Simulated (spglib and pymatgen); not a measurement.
## Rb2ZrF6 structure problem

This cell was written in a non-standard basis with a shifted origin.

```
Rb2ZrF6
1.0
   -3.84984    -0.60447     2.73828
    2.26760    -4.28606    -6.04238
    0.42478   -10.43650    -1.70662
F Rb Zr
6 2 1
Direct
  0.48399   0.43574   0.59473
  0.98883   0.47766   0.23345
  0.46787   0.95670   0.75441
  0.94691   0.43574   0.75441
  0.52591   0.47766   0.07377
  0.00495   0.95670   0.07377
  0.93285   0.95670   0.58076
  0.53997   0.95670   0.24742
  0.23641   0.95670   0.91409
```

Problem. Find the space group, the conventional cell and the occupied Wyckoff positions.

Solution. Trigonal, point group -3m, Pearson symbol hP9; the primitive cell holds 9 atoms. Sites, in one of the equivalent choices of origin:

Space group P-3m1 (No. 164); a = b = 6.110 Å, c = 4.763 Å, α = β = 90.00°, γ = 120.00°

```
atom  site  symmetry       x       y       z
----  ----  --------  ------  ------  ------
Rb      2d       3m.  0.6667  0.3333  0.3036
Zr      1a      -3m.  0.0000  0.0000  0.0000
F       6i       .m.  0.1597  0.3194  0.2315
```

Structure: Materials Project mp-13946, relaxed with DFT. By spglib and pymatgen, symprec 0.01 Å.
